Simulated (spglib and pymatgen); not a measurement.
Space group P-62m (No. 189); a = b = 7.5011 Å, c = 4.0183 Å, α = β = 90.00°, γ = 120.00°

```json
[
 {"atom": "Sm", "site": "3g", "symmetry": "m2m", "x": "0.4102", "y": "0.4102", "z": "0.5000"},
 {"atom": "Sn", "site": "3f", "symmetry": "m2m", "x": "0.0000", "y": "0.2544", "z": "0.0000"},
 {"atom": "Rh", "site": "2c", "symmetry": "-6..", "x": "0.3333", "y": "0.6667", "z": "0.0000"},
 {"atom": "Rh", "site": "1b", "symmetry": "-62m", "x": "0.0000", "y": "0.0000", "z": "0.5000"}
]
```

### Question
List the spots of the zero-order Laue zone for the beam along [011].

### Answer
one of each Friedel pair, out to 0.73 1/Å (kinematic intensities, thin crystal, no double diffraction; above 0.5 % of the strongest):

```
hkl     g (1/Å)  d (Å)  I (%)
------  -------  -----  -----
200       0.308  3.248    8.5
2 -1 1    0.365  2.742    100
1 1 -1    0.365  2.742    100
300       0.462  2.165     97
3 -1 1    0.477  2.095     20
2 1 -1    0.477  2.095     20
2 -2 2    0.585  1.709    3.0
0 2 -2    0.585  1.709    3.0
4 -1 1    0.608  1.644     15
3 1 -1    0.608  1.644     15
400       0.616  1.624     14
3 -2 2    0.643  1.555     25
1 2 -2    0.643  1.555     25
4 -2 2    0.729  1.371    7.2
2 2 -2    0.729  1.371    7.2
```

Coordinates from mp-1080129 of the Materials Project (computed, not measured). (spglib and pymatgen; tolerance 0.01 Å.)
